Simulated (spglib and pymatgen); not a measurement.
Film: Nd4Bi3, I-43d (No. 220), a = b = c = 9.6790 Å, α = β = γ = 90.00°.

Substrate: Al2O3, R-3c, hexagonal axes (No. 167), a = b = 4.8050 Å, c = 13.1162 Å, α = β = 90.00°, γ = 120.00°; face (001).

How well do low-index faces of Nd4Bi3 match Al2O3 (001)? Give a small common cell within about 3 % in length and 1 % in angle.

Several could match; the one computed here: lattice matching after Zur and McGill, cells up to 250 Å², about 3 % in length and 1 % in angle, strain as put on the film; geometry alone, chemistry at the interface ignored.

```csv
film face,film meshes,substrate meshes,area (Å²),side 1 (Å),side 2 (Å),angle (°),strain 1 (%),strain 2 (%)
(001),none,–,–,–,–,–,–,–
(110),3,10,200.0,8.32,24.03,90.0,-0.7,+1.3
(111),none,–,–,–,–,–,–,–
(211),none,–,–,–,–,–,–,–
```

Al2O3: Coordinates from mp-1143 of the Materials Project (computed, not measured).

The structure is the DFT-relaxed one (GGA, GGA+U or r2SCAN) of Materials Project entry mp-23175. By spglib and pymatgen, symprec 0.01 Å.
